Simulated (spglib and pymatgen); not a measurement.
## GaSeBr₇: one structure

Space group Pc (No. 7); a = 6.719 Å, b = 6.580 Å, c = 14.898 Å, α = γ = 90.00°, β = 102.64°

| atom | site | symmetry | x | y | z |
|---|---|---|---|---|---|
| Ga | 2a | 1 | 0.6607 | 0.0042 | 0.5011 |
| Se | 2a | 1 | 0.9516 | 0.5876 | 0.1629 |
| Br | 2a | 1 | 0.8256 | 0.3879 | 0.2679 |
| Br | 2a | 1 | 0.9909 | 0.1218 | 0.5011 |
| Br | 2a | 1 | 0.5811 | 0.1238 | 0.6383 |
| Br | 2a | 1 | 0.4406 | 0.1485 | 0.3732 |
| Br | 2a | 1 | 0.6322 | 0.6513 | 0.4941 |
| Br | 2a | 1 | 0.2122 | 0.3800 | 0.1326 |
| Br | 2a | 1 | 0.1523 | 0.1828 | 0.7657 |

Task: Which lines does a powder of this crystal give with Cu Kα radiation (λ = 1.54184 Å)?

Result: Simulated powder pattern, Cu Kα, λ = 1.54184 Å (kinematic, ideal powder, no thermal factors, no anomalous dispersion; the 30 strongest lines at most, above 1 %, up to 2θ = 90°):

```json
[
 {"2θ (°)": "12.18", "d (Å)": "7.269", "I/Imax (%)": "38", "hkl": "(002)"},
 {"2θ (°)": "13.50", "d (Å)": "6.557", "I/Imax (%)": "18", "hkl": "(100)"},
 {"2θ (°)": "16.10", "d (Å)": "5.504", "I/Imax (%)": "81", "hkl": "(-1 0 2)"},
 {"2θ (°)": "18.19", "d (Å)": "4.878", "I/Imax (%)": "68", "hkl": "(012)"},
 {"2θ (°)": "19.11", "d (Å)": "4.645", "I/Imax (%)": "37", "hkl": "(110)"},
 {"2θ (°)": "22.79", "d (Å)": "3.902", "I/Imax (%)": "18", "hkl": "(013)"},
 {"2θ (°)": "24.29", "d (Å)": "3.665", "I/Imax (%)": "92", "hkl": "(112)"},
 {"2θ (°)": "24.40", "d (Å)": "3.647", "I/Imax (%)": "27", "hkl": "(-1 1 3)"},
 {"2θ (°)": "25.29", "d (Å)": "3.522", "I/Imax (%)": "33", "hkl": "(-1 0 4)"},
 {"2θ (°)": "27.29", "d (Å)": "3.268", "I/Imax (%)": "27", "hkl": "(-2 0 2)"},
 {"2θ (°)": "27.80", "d (Å)": "3.209", "I/Imax (%)": "80", "hkl": "(021)"},
 {"2θ (°)": "28.61", "d (Å)": "3.120", "I/Imax (%)": "100", "hkl": "(113)"},
 {"2θ (°)": "28.75", "d (Å)": "3.105", "I/Imax (%)": "38", "hkl": "(-1 1 4)"},
 {"2θ (°)": "29.86", "d (Å)": "2.992", "I/Imax (%)": "87", "hkl": "(-2 1 1)"},
 {"2θ (°)": "30.46", "d (Å)": "2.934", "I/Imax (%)": "19", "hkl": "(210)"},
 {"2θ (°)": "30.62", "d (Å)": "2.919", "I/Imax (%)": "17", "hkl": "(104)"},
 {"2θ (°)": "33.58", "d (Å)": "2.669", "I/Imax (%)": "25", "hkl": "(114)"},
 {"2θ (°)": "33.74", "d (Å)": "2.657", "I/Imax (%)": "64", "hkl": "(-1 1 5)"},
 {"2θ (°)": "34.08", "d (Å)": "2.631", "I/Imax (%)": "36", "hkl": "(-1 2 3)"},
 {"2θ (°)": "37.11", "d (Å)": "2.423", "I/Imax (%)": "19", "hkl": "(006)"},
 {"2θ (°)": "37.29", "d (Å)": "2.411", "I/Imax (%)": "25", "hkl": "(123)"},
 {"2θ (°)": "38.29", "d (Å)": "2.351", "I/Imax (%)": "48", "hkl": "(-2 2 1)"},
 {"2θ (°)": "45.90", "d (Å)": "1.977", "I/Imax (%)": "41", "hkl": "(302)"},
 {"2θ (°)": "48.92", "d (Å)": "1.862", "I/Imax (%)": "30", "hkl": "(-1 3 4)"},
 {"2θ (°)": "49.69", "d (Å)": "1.835", "I/Imax (%)": "35", "hkl": "(-3 0 6)"},
 {"2θ (°)": "50.08", "d (Å)": "1.821", "I/Imax (%)": "15", "hkl": "(-2 3 2)"},
 {"2θ (°)": "50.21", "d (Å)": "1.817", "I/Imax (%)": "28", "hkl": "(008)"},
 {"2θ (°)": "52.08", "d (Å)": "1.756", "I/Imax (%)": "29", "hkl": "(027)"},
 {"2θ (°)": "52.16", "d (Å)": "1.754", "I/Imax (%)": "20", "hkl": "(134)"},
 {"2θ (°)": "54.37", "d (Å)": "1.687", "I/Imax (%)": "21", "hkl": "(-3 2 5)"}
]
```

Coordinates from mp-23376 of the Materials Project (computed, not measured). Analysis: spglib and pymatgen, 0.01 Å.
